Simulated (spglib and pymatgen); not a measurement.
Space group Fm-3m (No. 225); a = b = c = 7.932 Å, α = β = γ = 90.00°

```csv
atom,site,symmetry,x,y,z
Li,4b,m-3m,0.5000,0.5000,0.5000
Sr,8c,-43m,0.2500,0.2500,0.2500
Os,4a,m-3m,0.0000,0.0000,0.0000
O,24e,4m.m,0.0000,0.0000,0.2399
```

Problem. Expand the sites to the full conventional cell.

Solution. 40 atoms, in fractional coordinates:

```tsv
atom	x	y	z
Li	0.0000	0.0000	0.5000
Li	0.0000	0.5000	0.0000
Li	0.5000	0.0000	0.0000
Li	0.5000	0.5000	0.5000
Sr	0.2500	0.2500	0.2500
Sr	0.2500	0.2500	0.7500
Sr	0.2500	0.7500	0.2500
Sr	0.2500	0.7500	0.7500
Sr	0.7500	0.2500	0.2500
Sr	0.7500	0.2500	0.7500
Sr	0.7500	0.7500	0.2500
Sr	0.7500	0.7500	0.7500
Os	0.0000	0.0000	0.0000
Os	0.0000	0.5000	0.5000
Os	0.5000	0.0000	0.5000
Os	0.5000	0.5000	0.0000
O	0.0000	0.0000	0.2399
O	0.0000	0.0000	0.7601
O	0.0000	0.2399	0.0000
O	0.0000	0.2601	0.5000
O	0.0000	0.5000	0.2601
O	0.0000	0.5000	0.7399
O	0.0000	0.7399	0.5000
O	0.0000	0.7601	0.0000
O	0.2399	0.0000	0.0000
O	0.2399	0.5000	0.5000
O	0.2601	0.0000	0.5000
O	0.2601	0.5000	0.0000
O	0.5000	0.0000	0.2601
O	0.5000	0.0000	0.7399
O	0.5000	0.2399	0.5000
O	0.5000	0.2601	0.0000
O	0.5000	0.5000	0.2399
O	0.5000	0.5000	0.7601
O	0.5000	0.7399	0.0000
O	0.5000	0.7601	0.5000
O	0.7399	0.0000	0.5000
O	0.7399	0.5000	0.0000
O	0.7601	0.0000	0.0000
O	0.7601	0.5000	0.5000
```

Coordinates from mp-1205568 of the Materials Project (computed, not measured). Worked out with spglib and pymatgen to 0.01 Å.
